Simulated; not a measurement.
This concerns the energy of the reaction as written. Reaction: 1/2 cell B + 1/4 N2 (gas) → cell A. Negative: the products are lower in energy.

Cell A: a slab of TaN (rock salt, Fm-3m) cut along (100), 11 atoms, square cell of 3.12 Å (9.8 Å²), symmetry P4mm within 0.02 Å, 10.5 Å thick under 15 Å of vacuum, in-plane vectors held at the crystal's; planes from bottom to top: TaN × 3 | Ta | N × 2 | Ta | N, its two faces unlike (dipole correction applied); added, foreign or displaced atoms, above the top plane: N bound to 1 N at 1.47 Å; partly filled levels (a metallic host or states in the gap) with PBE; spin state with PBE: no moments, k-point mesh 10×10×1.
```
CELL_PARAMETERS angstrom
      3.12278     0.00000     0.00000
      0.00000     3.12278     0.00000
      0.00000     0.00000    25.93412
ATOMIC_POSITIONS crystal
  Ta 0.00000 0.00000 0.31150
  N  0.50000 0.50000 0.29594
  N  0.00000 0.00000 0.39481
  Ta 0.50000 0.50000 0.38635
  Ta 0.00000 0.00000 0.48136
  N  0.50000 0.50000 0.47087
  N  0.00000 0.00000 0.57649
  Ta 0.50000 0.50000 0.55712
  Ta 0.00000 0.00000 0.66331
  N  0.50000 0.50000 0.64242
  N  0.50000 0.50000 0.69899
```

Cell B: a slab of TaN (rock salt, Fm-3m) cut along (100), 21 atoms, square cell of 4.42 Å (19.5 Å²), symmetry P4mm within 0.02 Å, 10.3 Å thick under 16 Å of vacuum, in-plane vectors held at the crystal's; planes from bottom to top: Ta2N2 × 5 | N, its two faces unlike (dipole correction applied); added, foreign or displaced atoms, above the top plane: N bound to 1 N at 1.44 Å; partly filled levels (a metallic host or states in the gap) with PBE; spin state with PBE: no moments, k-point mesh 7×7×1.
```yaml
crystal:
  lattice:
    - [4.41628, 0.00000, 0.00000]
    - [0.00000, 4.41628, 0.00000]
    - [0.00000, 0.00000, 25.93412]
  atoms:
    - { symbol: N, position: [0.00000, 0.50000, 0.29803] }
    - { symbol: Ta, position: [0.00000, 0.00000, 0.31382] }
    - { symbol: Ta, position: [0.50000, 0.50000, 0.31382] }
    - { symbol: N, position: [0.50000, 0.00000, 0.30030] }
    - { symbol: Ta, position: [0.00000, 0.50000, 0.38698] }
    - { symbol: N, position: [0.00000, 0.00000, 0.39610] }
    - { symbol: Ta, position: [0.50000, 0.00000, 0.39087] }
    - { symbol: N, position: [0.50000, 0.50000, 0.39610] }
    - { symbol: N, position: [0.00000, 0.50000, 0.47045] }
    - { symbol: Ta, position: [0.00000, 0.00000, 0.48281] }
    - { symbol: Ta, position: [0.50000, 0.50000, 0.48281] }
    - { symbol: N, position: [0.50000, 0.00000, 0.47865] }
    - { symbol: Ta, position: [0.00000, 0.50000, 0.55417] }
    - { symbol: N, position: [0.00000, 0.00000, 0.56941] }
    - { symbol: Ta, position: [0.50000, 0.00000, 0.57005] }
    - { symbol: N, position: [0.50000, 0.50000, 0.56941] }
    - { symbol: N, position: [0.00000, 0.50000, 0.63785] }
    - { symbol: Ta, position: [0.00000, 0.00000, 0.65111] }
    - { symbol: Ta, position: [0.50000, 0.50000, 0.65111] }
    - { symbol: N, position: [0.50000, 0.00000, 0.65943] }
    - { symbol: N, position: [0.00000, 0.50000, 0.69346] }
```

Reference: an isolated N2 molecule (singlet) in a box of 11 × 11 × 13 Å.

All numbers come from an electronic-structure code, plane waves with PAW, its PAW set soft_1, cutoff 420 eV, 500 eV for r2SCAN. The structures are at rest with PBE, within the held lattices; other levels are single points on them. Neutral cells; Fermi-Dirac smearing of at most 0.05 eV in the solids, energies taken to zero width. The lattices are those relaxed with PBE, so at other levels the solids can be strained, which adds to the spread. Larger cells are relaxed from a start prepared with the learned potential CHGNet till forces fall under 0.03 eV/Å, which some starts already meet. A dispersion term (D3(BJ), or D4 for r2SCAN) was computed beside these levels and is taken off wherever the name lacks it. Static lattices, no vibrational contributions. Cells are local rest points, mostly with their start's symmetry. The runs are scalar-relativistic, without spin-orbit coupling. No correction for cell size. Cell A has symmetry P4mm within 0.02 Å and got no random move, so less symmetric positions, which may lie lower, weren't tried. Cell B has symmetry P4mm within 0.02 Å and got no random move, so less symmetric positions, which may lie lower, weren't tried.

Q: Estimate the value that r2SCAN returns for this input.

A: 0.70 eV, for 1/2 cell B + 1/4 N2 (gas) → cell A.

Q: List the value at the remaining levels and say how far they part.

A: 
```
Functional  value (eV)  less r2SCAN
----------  ----------  -----------
PBE               0.81         0.11
```

The levels shown span 0.11 eV, from r2SCAN (0.70) to PBE (0.81).
